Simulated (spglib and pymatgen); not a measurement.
**Sm(GeRu)$_{2}$ in I4/mmm**

Space group I4/mmm (No. 139); a = 4.258 Å, b = 4.258 Å, c = 9.944 Å, α = 90.00°, β = 90.00°, γ = 90.00°

| atom | site | symmetry | x | y | z |
|---|---|---|---|---|---|
| Sm | 2a | 4/mmm | 0.0000 | 0.0000 | 0.0000 |
| Ge | 4e | 4mm | 0.0000 | 0.0000 | 0.3675 |
| Ru | 4d | -4m2 | 0.0000 | 0.5000 | 0.2500 |

Generate every atomic position in the conventional cell.

10 atoms, in fractional coordinates:

```
atom       x       y       z
----  ------  ------  ------
Sm    0.0000  0.0000  0.0000
Sm    0.5000  0.5000  0.5000
Ge    0.0000  0.0000  0.3675
Ge    0.0000  0.0000  0.6325
Ge    0.5000  0.5000  0.1325
Ge    0.5000  0.5000  0.8675
Ru    0.0000  0.5000  0.2500
Ru    0.0000  0.5000  0.7500
Ru    0.5000  0.0000  0.2500
Ru    0.5000  0.0000  0.7500
```

Structure: Materials Project mp-21224, relaxed with DFT. (spglib and pymatgen; tolerance 0.01 Å.)
